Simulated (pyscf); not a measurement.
**Four-centre exchange: H₃C–Al(NH₂)–NH₂ + NH₃ → H₂N–Al(NH₂)–NH₂ + CH₄**

Gas phase, singlet surface, charge 0. Bonds broken: Al1–C2, N12–H13. Bonds formed: Al1–N12, C2–H13. Optimised with ωB97X-D3(BJ)/def2-SVP in PySCF.

Transition state (Å):

```xyz
15

Al    -0.9003     0.1620    -0.2171
C      0.3269     0.7743     1.4950
N     -0.8502    -1.5784    -0.6310
N     -2.4489     0.9953     0.1192
H     -0.3241     0.0389     2.0082
H      0.1202     1.7505     1.9634
H      1.3527     0.4662     1.7549
H     -1.4463    -2.2847    -0.2134
H     -0.1879    -2.0202    -1.2586
H     -3.3047     0.8420    -0.4027
H     -2.6102     1.6757     0.8529
N      0.4604     1.1156    -1.1869
H      0.6246     1.0972     0.1376
H      1.1708     0.6439    -1.7437
H      0.2493     2.0210    -1.6035
```

One imaginary mode, 1480i cm⁻¹; descent along it reached the two sides named, in the forms told below.

```
bond     change  reactant side (Å)  saddle  product side
-------  ------  -----------------  ------  ------------
Al1–C2   breaks              1.977   2.194           3.2
N12–H13  breaks              1.020   1.335           2.8
Al1–N12   forms              2.081   1.924         1.783
C2–H13    forms                3.1   1.427         1.102
```

Electronic energies relative to the separated reactants (kcal/mol):

```csv
level,barrier,reaction energy,reverse barrier
ωB97X-D3(BJ)/def2-TZVP,11.9,-19.7,31.6
PBE/def2-TZVP,10.1,-18.2,28.3
r²SCAN/def2-TZVP,8.9,-20.3,29.2
B3LYP-D3(BJ)/def2-TZVP,12.5,-20.4,32.9
PBE0-D3(BJ)/def2-TZVP,9.7,-18.9,28.6
M06-2X/def2-TZVP,11.1,-21.2,32.3
ωB97M-D3(BJ)/def2-TZVP,12.9,-19.7,32.6
HF/def2-TZVP,28.3,-22.8,51.2
```

With ωB97M-D3(BJ)/def2-TZVP energies and thermal terms (ideal gas, 1 atm, RRHO with modes under 100 cm⁻¹ raised to 100, one conformer, R ln 2 for chiral ones without a mode under 150 cm⁻¹), in kcal/mol:

| T (K) | ΔH‡ | ΔG‡ | ΔH | ΔG |
|---|---|---|---|---|
| 298 | 10.9 | 21.7 | -19.9 | -18.5 |
| 600 | 11.5 | 32.5 | -19.9 | -17.2 |
| 900 | 12.3 | 42.8 | -19.8 | -15.8 |
| 1200 | 13.2 | 52.8 | -19.8 | -14.5 |

On the reactant side the descent ends in an adduct with a Al–N contact, 21.8 kcal/mol under the separated species and 33.8 kcal/mol under the saddle at ωB97X-D3(BJ)/def2-TZVP. What is counted as formed (Al–N) is already present as a longer contact in the reactant adduct; forming that adduct is a step of its own. At the saddle there is also a short Al–H contact that neither side keeps. One saddle was located; it need not be the lowest between these sides.
